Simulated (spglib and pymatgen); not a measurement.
## LaGePt structure problem

Here is the system:

```xyz
6
Lattice="-2.1397 2.1397 7.5413 2.1397 -2.1397 7.5413 2.1397 2.1397 -7.5413" Properties=species:S:1:pos:R:3 pbc="T T T"
La     2.1397     0.0000     3.7689
La     0.0000     0.0000     7.5395
Ge     0.0000     2.1397     2.5511
Ge     0.0000     0.0000    13.8631
Pt     0.0000     2.1397     5.0522
Pt     0.0000     0.0000     1.2816
```

Question: Reduce this cell to its standard setting and name the space group.

Answer: Tetragonal, point group 4mm, Pearson symbol tI12; the primitive cell holds 6 atoms. Sites, in one of the equivalent choices of origin:

Space group I4₁md (No. 109); a = 4.279 Å, b = 4.279 Å, c = 15.083 Å, α = 90.00°, β = 90.00°, γ = 90.00°

| atom | site | symmetry | x | y | z |
|---|---|---|---|---|---|
| La | 4a | 2mm. | 0.0000 | 0.0000 | 0.2499 |
| Ge | 4a | 2mm. | 0.0000 | 0.0000 | 0.6691 |
| Pt | 4a | 2mm. | 0.0000 | 0.0000 | 0.8350 |

Structure: Materials Project mp-1077797, relaxed with DFT. Worked out with spglib and pymatgen to 0.01 Å.
